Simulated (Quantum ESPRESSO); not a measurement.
```
NaRb2ScI6
1.0
    0.00000     5.97350     5.97350
    5.97350     0.00000     5.97350
    5.97350     5.97350     0.00000
Rb Na Sc I
2 1 1 6
Direct
  0.75000   0.75000   0.75000
  0.25000   0.25000   0.25000
  0.50000   0.50000   0.50000
  0.00000   0.00000   0.00000
  0.75889   0.24111   0.24111
  0.24111   0.75889   0.75889
  0.24111   0.75889   0.24111
  0.75889   0.24111   0.75889
  0.24111   0.24111   0.75889
  0.75889   0.75889   0.24111
```
The cell comes from the Materials Project (a computed structure). It is Rb2NaScI6 in Fm-3m; whether this form has been observed was not checked. Stability against distortions was not tested. The run has no spin polarisation.

A lattice sum over point charges, one formal value an element (Rb +1, Na +1, Sc +3, I -1), with no Sternheimer factor, costs far less than a self-consistent run. Taken along the main axis of each site's self-consistent tensor, it gives:

```csv
site,"V along that axis, point charges (a.u.)"
"I (atoms 5, 6, 7, 8, 9, 10)",0.033
```

Q: How do the values of a PBE PAW density (pw.x of a modified build of Quantum ESPRESSO, JTH datasets) with the all-electron reconstruction of Petrilli and co-workers compare?

A: 
```
site  Vzz, PAW (a.u.)  PAW over point charges
----  ---------------  ----------------------
I               2.171                      67
```
  Cores are frozen. I had no test against all-electron runs. Spin–orbit coupling is left out, a limit on I.
